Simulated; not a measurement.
Input:
A basis named .json is the Basis Set Exchange file of that set.

Input for the program:
```yaml
crystal:
  periodic: [false, false, false]
  atoms:
    - {symbol: Si, position_ang: [-1.06488950, -0.03008857, 0.17411928]}
    - {symbol: Si, position_ang: [1.06488950, 0.03008857, -0.17411928]}
    - {symbol: H, position_ang: [-1.88454236, 1.15411193, -0.15952218]}
    - {symbol: H, position_ang: [-1.79365722, -1.30036191, -0.02782494]}
    - {symbol: H, position_ang: [1.88454236, -1.15411193, 0.15952218]}
    - {symbol: H, position_ang: [1.79365722, 1.30036191, 0.02782494]}
basis:
  gaussian:
    orbitals: cc-pV_T+d_Z.json
    fitting: {mean_field: def2-universal-jkfit, correlation: cc-pVTZ-RIFIT.json}
magnetization: {spin_polarized: false}
correlation: {method: mp2, electrons: outside_noble_gas}
```

Q: Predict the final energy.

A: -580.38911 Eh (RI-MP2/cc-pV(T+d)Z). The basis has 134 functions.
